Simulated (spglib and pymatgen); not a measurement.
## CrFeAs₂: one structure

```cif
data_As4Cr2Fe2
_chemical_formula_sum 'Cr2 Fe2 As4'
_space_group_name_H-M_alt 'Pmn21'
_space_group_IT_number 31
_space_group_name_Hall 'P 2ac -2'
_cell_length_a 3.46531
_cell_length_b 5.47265
_cell_length_c 6.09118
_cell_angle_alpha 90.000
_cell_angle_beta 90.000
_cell_angle_gamma 90.000
loop_
_atom_site_label
_atom_site_type_symbol
_atom_site_symmetry_multiplicity
_atom_site_Wyckoff_symbol
_atom_site_fract_x
_atom_site_fract_y
_atom_site_fract_z
_atom_site_occupancy
Cr1 Cr 2 a 0.00000 0.25570 0.30187 1
Fe1 Fe 2 a 0.00000 0.75272 0.19538 1
As1 As 2 a 0.50000 0.04783 0.08148 1
As2 As 2 a 0.00000 0.44279 0.92128 1
```

**Question.** List the strongest reflections for Cu Kα radiation (λ = 1.54184 Å).

**Answer.** Simulated powder pattern, Cu Kα, λ = 1.54184 Å (kinematic, ideal powder, no thermal factors, no anomalous dispersion; the 30 strongest lines at most, above 1 %, up to 2θ = 90°):

| 2θ (°) | I/Imax (%) | hkl |
|---|---|---|
| 29.66 | 4.9 | (101) |
| 33.68 | 50 | (012) |
| 33.97 | 100 | (111) |
| 35.98 | 4.3 | (021) |
| 42.08 | 17 | (120) |
| 42.85 | 40 | (112) |
| 44.51 | 33 | (022) |
| 44.75 | 76 | (121) |
| 47.78 | 11 | (013) |
| 52.11 | 3.9 | (122) |
| 52.22 | 41 | (103) |
| 52.35 | 20 | (031) |
| 52.84 | 30 | (200) |
| 56.43 | 6.7 | (023) |
| 59.22 | 7.2 | (131) |
| 63.00 | 4.4 | (123) |
| 63.40 | 8.3 | (014) |
| 64.14 | 15 | (212) |
| 68.59 | 3.9 | (040) |
| 71.51 | 15 | (222) |
| 73.98 | 5.1 | (213) |
| 74.57 | 5.9 | (140) |
| 77.59 | 12 | (231) |
| 80.83 | 4.9 | (015) |
| 80.97 | 4.7 | (223) |
| 85.60 | 4.4 | (043) |
| 86.54 | 6.2 | (115) |
| 87.03 | 7.0 | (214) |
| 87.86 | 6.6 | (311) |
| 88.21 | 18 | (134) |

Structure: Materials Project mp-1226258, relaxed with DFT. (spglib and pymatgen; tolerance 0.01 Å.)
